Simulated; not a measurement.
C2HO2 (SMILES O=[C]C=O), doublet, at a GFN2-xTB geometry; the program with WB97M-V/def2-SVP.

Input for the program:
Input for the program:
```yaml
crystal:
  periodic: [false, false, false]
  atoms:
    - {symbol: C, position_ang: [0.30015245, 0.57654307, -0.00320973]}
    - {symbol: C, position_ang: [-0.04616333, -0.74099440, 0.01074143]}
    - {symbol: O, position_ang: [0.81661887, 1.61515168, -0.00946412]}
    - {symbol: O, position_ang: [-1.12307586, -1.33031135, -0.00098104]}
    - {symbol: H, position_ang: [0.92772123, -1.29201474, 0.03837103]}
basis:
  gaussian:
    orbitals: def2-SVP
hamiltonian:
  xc: {name: wB97M-V}
magnetization: {spin_polarized: true, initial_magnetization: 1}
accuracy: high
```

What the program printed (banner, timings and long lists left out):

```
Functional definition: wB97M-V
1319 factors; integrals over basis functions are off by at most 7.0e-9 eV
238 factors; integrals over basis functions are off by at most 2.7e-9 eV
mean field evaluation 1: about -6170.6251 eV, gradient 3.3e1 eV
mean field evaluation 2: about -6166.8086 eV, gradient 4.9e1 eV
mean field evaluation 4: about -6174.9783 eV, gradient 1.6e0 eV
mean field evaluation 8: about -6175.1283 eV, gradient 3.8e-1 eV
mean field evaluation 16: about -6175.1314 eV, gradient 2.7e-3 eV
mean field evaluation 32: about -6175.1314 eV, gradient 9.6e-8 eV
mean field -6175.13137821 eV, -226.9318924947 hartree, gradient 9.6e-8 eV, S^2 0.764011; 0 other end points of the search recorded, 0 dependent functions left out
reference -6175.13138061 eV, -226.9318925830 hartree; 15, 14 occupied and 46, 47 virtual orbitals, 1319 factors
Total energy: -6175.13138061 eV, -226.9318925830 hartree
```
